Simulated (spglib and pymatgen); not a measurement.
## Mg₃BiSb: a form to analyse

```
CELL_PARAMETERS angstrom
      4.66434     0.00000     0.00000
     -2.33217     4.03944     0.00000
      0.00000     0.00000     7.36034
ATOMIC_POSITIONS crystal
  Mg 0.33333 0.66667 0.00449
  Mg 0.66667 0.33333 0.36494
  Mg 0.00000 0.00000 0.62586
  Sb 0.00000 0.00000 0.22507
  Bi 0.66667 0.33333 0.77964
```

Task: Convert this structure to an XYZ file.

Result: 
```xyz
5
Lattice="4.6643 0.0000 0.0000 -2.3322 4.0394 0.0000 0.0000 0.0000 7.3603" Properties=species:S:1:pos:R:3 pbc="T T T"
Mg     0.0000     2.6930     0.0330
Mg     2.3322     1.3465     2.6861
Mg     0.0000     0.0000     4.6065
Sb     0.0000     0.0000     1.6566
Bi     2.3322     1.3465     5.7384
```

Coordinates from mp-2647001 of the Materials Project (computed, not measured). By spglib and pymatgen, symprec 0.01 Å.
